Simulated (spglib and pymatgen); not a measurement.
Here is the system:

```
DyHg2
1.0
    4.88589     0.00000     0.00000
   -2.44295     4.23130     0.00000
    0.00000     0.00000     3.44700
Dy Hg
1 2
Cartesian
  0.00000   0.00000   0.00000
  0.00000   2.82087   1.72350
  2.44295   1.41043   1.72350
```

Question: Find the space group, the conventional cell and the occupied Wyckoff positions.

Answer: Hexagonal, point group 6/mmm, Pearson symbol hP3; the primitive cell holds 3 atoms. Sites, in one of the equivalent choices of origin:

Space group P6/mmm (No. 191); a = b = 4.8859 Å, c = 3.4470 Å, α = β = 90.00°, γ = 120.00°

| atom | site | symmetry | x | y | z |
|---|---|---|---|---|---|
| Dy | 1a | 6/mmm | 0.0000 | 0.0000 | 0.0000 |
| Hg | 2d | -6m2 | 0.3333 | 0.6667 | 0.5000 |

Coordinates from mp-11367 of the Materials Project (computed, not measured). (spglib and pymatgen; tolerance 0.01 Å.)
